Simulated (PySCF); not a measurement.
Gas-phase reaction: 3 GeH₄ + 2 Cl₂ = Ge₃H₈ + 4 HCl

Energies from PySCF, thermal terms from the rigid-rotor harmonic-oscillator model, ideal gas at 1 bar. † marks an energy on the PBE0/def2-TZVP geometry and frequencies. MP2 and CCSD(T) freeze the core. All species are closed-shell singlets. Ge: all electrons, no relativistic terms. MP2 isn't extrapolated to the basis-set limit; its ΔH°(298 K) is -452.5 kJ in def2-SVP and -444.6 kJ in def2-TZVPP. CCSD(T) isn't extrapolated to the basis-set limit. The harmonic model lacks anharmonicity and excited electronic states, which grow with temperature; levels with a mode under 35 cm⁻¹ are left out. Internal rotation in Ge₃H₈ is treated as a harmonic vibration of one conformer, which makes the entropy rough.

ΔH° and ΔS° at 298 K: BLYP/def2-TZVP† -351 kJ, 36 J/K; CCSD(T)/def2-SVP† -426 kJ, 36 J/K; MP2/def2-TZVPP† -445 kJ, 36 J/K; PBE0/def2-QZVP† -400 kJ, 36 J/K; PBE0/def2-SVP† -419 kJ, 36 J/K.

Problem. With the heat capacities included, give log10 K (1 bar) at 500, 800, 1000, 1400, 2500 K from BLYP/def2-TZVP†, CCSD(T)/def2-SVP†, MP2/def2-TZVPP†, PBE0/def2-QZVP†, PBE0/def2-SVP†.

Solution. 
```tsv
T (K)	BLYP/def2-TZVP†	CCSD(T)/def2-SVP†	MP2/def2-TZVPP†	PBE0/def2-QZVP†	PBE0/def2-SVP†
500	38.8	46.6	48.6	43.9	45.8
800	25.4	30.3	31.5	28.6	29.8
1000	21.0	24.9	25.9	23.6	24.5
1400	16.0	18.8	19.5	17.8	18.5
2500	10.5	12.1	12.5	11.6	11.9
```
